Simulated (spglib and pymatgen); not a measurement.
The cell below is in an arbitrary setting: basis, origin, orientation and order of atoms are not standard.

```xyz
16
Lattice="7.5596 6.9638 -5.9186 0.0000 6.9638 0.0000 7.5596 6.9638 0.0000" Properties=species:S:1:pos:R:3 pbc="T T T"
Al     7.6673     8.8661    -0.8688
Al     9.6432    12.3480    -3.8281
Al    11.4471    15.8299    -5.7055
Al     5.8634    12.3480    -2.7462
Ce     3.2466     5.3842    -0.8729
Ce    14.5860    19.3118    -5.7014
Ce    10.2841    15.8299    -2.7421
Ce     6.5043     8.8661    -3.8322
Pd    11.8774    10.9660    -4.2592
Pd     5.4331     7.4842    -1.3000
Pd    11.8774    13.7300    -4.2592
Pd     9.2129    14.4479    -5.2743
Pd     9.2129    10.2481    -5.2743
Pd     8.0976    10.9660    -2.3150
Pd     8.0976    13.7300    -2.3150
Pd     5.4331    10.2481    -1.3000
```

Question: What is the symmetry of this crystal? Give space group, standard cell and sites.

Answer: Orthorhombic, point group mmm, Pearson symbol oP16; the primitive cell holds 16 atoms. Sites, in one of the equivalent choices of origin:

Space group Pnma (No. 62); a = 7.560 Å, b = 6.964 Å, c = 5.919 Å, α = β = γ = 90.00°

```tsv
atom	site	symmetry	x	y	z
Ce	4c	.m.	0.0345	0.2500	0.3421
Al	4c	.m.	0.1193	0.7500	0.1586
Pd	8d	1	0.1762	0.0515	0.9143
```

Structure: Materials Project mp-1106138, relaxed with DFT. Analysis: spglib and pymatgen, 0.01 Å.
